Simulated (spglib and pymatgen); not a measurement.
# Sr2TbGaCu2O7: one structure

```cif
data_Cu8Ga4O28Sr8Tb4
_chemical_formula_sum 'Sr8 Tb4 Ga4 Cu8 O28'
_space_group_name_H-M_alt 'Ima2'
_space_group_IT_number 46
_space_group_name_Hall 'I 2 -2a'
_cell_length_a 23.19967
_cell_length_b 5.53625
_cell_length_c 5.41626
_cell_angle_alpha 90.000
_cell_angle_beta 90.000
_cell_angle_gamma 90.000
loop_
_space_group_symop_operation_xyz
  'x, y, z'
  '-x, -y, z'
  '-x+1/2, y, z'
  'x+1/2, -y, z'
  'x+1/2, y+1/2, z+1/2'
  '-x+1/2, -y+1/2, z+1/2'
  '-x, y+1/2, z+1/2'
  'x, -y+1/2, z+1/2'
loop_
_atom_site_label
_atom_site_type_symbol
_atom_site_symmetry_multiplicity
_atom_site_Wyckoff_symbol
_atom_site_fract_x
_atom_site_fract_y
_atom_site_fract_z
_atom_site_occupancy
Sr1 Sr 8 c 0.15150 0.48170 0.49850 1
Tb1 Tb 4 a 0.00000 0.00000 0.00050 1
Ga1 Ga 4 b 0.75000 0.06910 0.46200 1
Cu1 Cu 8 c 0.07160 0.50100 0.00080 1
O1 O 4 b 0.75000 0.11650 0.10970 1
O2 O 8 c 0.06400 0.75010 0.25090 1
O3 O 8 c 0.06180 0.24860 0.24970 1
O4 O 8 c 0.17700 0.45320 0.02920 1
```

### Question
With the formal charges Sr +2, Tb +3, Ga +3, Cu +2, O -2, give the electrostatic site potentials and the Ewald energy per formula unit.

### Answer
Ewald energy -340.63 eV per Sr2TbGaCu2O7 (-32866 kJ/mol). Potentials: Sr (8c) -19.42 V, Tb (4a) -29.26 V, Ga (4b) -33.78 V, Cu (8c) -25.93 V, O (4b) 24.80 V, O (8c at 0.064, 0.750, 0.251) 21.86 V, O (8c at 0.062, 0.249, 0.250) 21.81 V, O (8c at 0.177, 0.453, 0.029) 21.62 V (zero of potential: the cell average). This is the point-charge term alone, without repulsion, polarisation or covalency.

Coordinates from mp-541327 of the Materials Project (computed, not measured). Worked out with spglib and pymatgen to 0.01 Å.
